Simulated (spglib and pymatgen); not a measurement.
## La4GaSi3: one structure

```
CELL_PARAMETERS angstrom
      4.07439     0.00000     0.00000
      0.00000     4.54898     0.00000
      0.00000     0.00000    11.42307
ATOMIC_POSITIONS crystal
  La 0.00000 0.00000 0.35959
  La 0.00000 0.50000 0.85596
  La 0.50000 0.50000 0.14324
  La 0.50000 0.00000 0.64269
  Ga 0.00000 0.00000 0.06551
  Si 0.00000 0.50000 0.56575
  Si 0.50000 0.50000 0.43537
  Si 0.50000 0.00000 0.93187
```

**Question.** Write the same structure as an XYZ file.

**Answer.** 
```xyz
8
Lattice="4.0744 0.0000 0.0000 0.0000 4.5490 0.0000 0.0000 0.0000 11.4231" Properties=species:S:1:pos:R:3 pbc="T T T"
La     0.0000     0.0000     4.1076
La     0.0000     2.2745     9.7777
La     2.0372     2.2745     1.6362
La     2.0372     0.0000     7.3415
Ga     0.0000     0.0000     0.7483
Si     0.0000     2.2745     6.4626
Si     2.0372     2.2745     4.9733
Si     2.0372     0.0000    10.6448
```

Coordinates from mp-1225557 of the Materials Project (computed, not measured). (spglib and pymatgen; tolerance 0.01 Å.)
